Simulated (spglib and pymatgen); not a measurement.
# LiZn₃: one structure

```cif
data_Li2Zn6
_chemical_formula_sum 'Li2 Zn6'
_space_group_name_H-M_alt 'P63/mmc'
_space_group_IT_number 194
_space_group_name_Hall '-P 6c 2c'
_cell_length_a 5.41706
_cell_length_b 5.41706
_cell_length_c 4.33683
_cell_angle_alpha 90.000
_cell_angle_beta 90.000
_cell_angle_gamma 120.000
loop_
_atom_site_label
_atom_site_type_symbol
_atom_site_symmetry_multiplicity
_atom_site_Wyckoff_symbol
_atom_site_fract_x
_atom_site_fract_y
_atom_site_fract_z
_atom_site_occupancy
Li1 Li 2 d 0.66667 0.33333 0.25000 1
Zn1 Zn 6 h 0.16745 0.33491 0.25000 1
```

Q: Compute the powder pattern for Mo Kα radiation (λ = 0.71073 Å).

A: Simulated powder pattern, Mo Kα, λ = 0.71073 Å (kinematic, ideal powder, no thermal factors, no anomalous dispersion; the 30 strongest lines at most, above 1 %, up to 2θ = 45°):

```csv
2θ (°),d (Å),I/Imax (%),hkl
8.69,4.691,11,(1 0 -1 0)
12.81,3.185,29,(1 0 -1 1)
15.08,2.709,13,(1 1 -2 0)
17.43,2.346,24,(2 0 -2 0)
18.86,2.168,26,(0002)
19.84,2.063,100,(2 0 -2 1)
20.80,1.968,2.5,(1 0 -1 2)
23.12,1.773,2.2,(2 1 -3 0)
24.24,1.693,6.7,(1 1 -2 2)
25.01,1.641,8.7,(2 1 -3 1)
25.79,1.592,15,(2 0 -2 2)
26.27,1.564,2.6,(3 0 -3 0)
29.81,1.382,2.7,(1 0 -1 3)
30.01,1.373,2.0,(2 1 -3 2)
30.43,1.354,18,(2 2 -4 0)
32.54,1.268,2.6,(3 0 -3 2)
33.14,1.246,3.7,(3 1 -4 1)
33.57,1.231,19,(2 0 -2 3)
35.28,1.173,2.6,(4 0 -4 0)
36.04,1.149,19,(2 2 -4 2)
36.59,1.132,14,(4 0 -4 1)
36.98,1.120,2.3,(2 1 -3 3)
38.27,1.084,2.6,(0004)
39.78,1.045,2.0,(3 2 -5 1)
40.30,1.032,3.2,(4 0 -4 2)
40.62,1.024,1.1,(4 1 -5 0)
41.35,1.007,1.0,(1 1 -2 4)
42.33,0.984,2.6,(2 0 -2 4)
43.12,0.967,1.4,(3 1 -4 3)
```

The structure is the DFT-relaxed one (GGA, GGA+U or r2SCAN) of Materials Project entry mp-975799. Worked out with spglib and pymatgen to 0.01 Å.
